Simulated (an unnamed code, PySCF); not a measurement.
Gas-phase reaction in SMILES: CO[Si](O)(O)O [trihydroxy(methoxy)silane] + O (H2O) + 3 [SiH4] (SiH4) → CO (CH4O) + 4 O[SiH3]
Geometries: B3LYP-D3(BJ)/def2-TZVP minima from the unnamed code, one conformer each, not searched for the lowest. Frequencies are from the unnamed code or PySCF.

Quantity: bond separation energy (enthalpy at 298 K, with B3LYP-D3(BJ) rigid-rotor harmonic-oscillator terms), in kJ/mol. Cores are frozen in the correlated levels unless marked. No spin-orbit coupling. Non-relativistic. CBS marks a two-point X^-3 extrapolation of the correlation energy; Hartree-Fock from the larger set.

CCSD(T)/CBS(cc-pV(T+d)Z,cc-pV(Q+d)Z) (unnamed code) gives 114.5 kJ/mol.

**Question.** Another calculation gave 110.1 kJ/mol. Which level was it?
A) revPBE/def2-TZVPD (unnamed code)
B) PBE0/def2-TZVPD (unnamed code)
C) SVWN5/def2-TZVPD (unnamed code)

**Answer.** B, PBE0/def2-TZVPD (unnamed code). The others give 97.9 (revPBE), 129.1 (SVWN5) kJ/mol.
